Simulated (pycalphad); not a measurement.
All values are pycalphad results on the COST 507 light-alloy database (1999) (1 atm), not direct measurements. The data set is of 1999 and partly superseded. Phase fractions are per mole of atoms. Diffusion is slow at the low end, where real alloys seldom reach equilibrium.

Task: Give the equilibrium state of Cu-35.85Zn (at.%) at 450 K.

Result: fcc, fraction 0.773, with 33.5 Zn at.%; ordered bcc (B2), fraction 0.227, with 43.9 Zn at.%.

Task: Give the equilibrium state of Cu-35.85Zn (at.%) at 1050 K.

Result: fcc, fraction 0.757, with 34.8 Zn at.%; bcc, fraction 0.243, with 39.2 Zn at.%.
